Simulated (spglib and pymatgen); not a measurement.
# BaNd2MnS5 structure problem

BaNd2MnS5: tetragonal, a = 7.9239 Å, b = 7.9239 Å, c = 13.7568 Å, α = 90.00°, β = 90.00°, γ = 90.00°.

### Question
Compute d for (0 3 -2) and (3 3 -1) and their interplanar angle.

### Answer
d(0 3 -2) = 2.466 Å, d(3 3 -1) = 1.851 Å, angle between normals 45.4°; both lie in the zone [1 -2 -3].

### Question
Give the spacings of the planes (-2 2 1) and (312) and the angle between them.

### Answer
d(-2 2 1) = 2.745 Å, d(312) = 2.354 Å, angle between normals 110.1°; both lie in the zone [3 7 -8].

### Question
Compute d for (-1 3 3) and (2 1 -1) and their interplanar angle.

### Answer
d(-1 3 3) = 2.199 Å, d(2 1 -1) = 3.432 Å, angle between normals 90.0°; both lie in the zone [-6 5 -7].

Coordinates from mp-16456 of the Materials Project (computed, not measured). By spglib and pymatgen, symprec 0.01 Å.
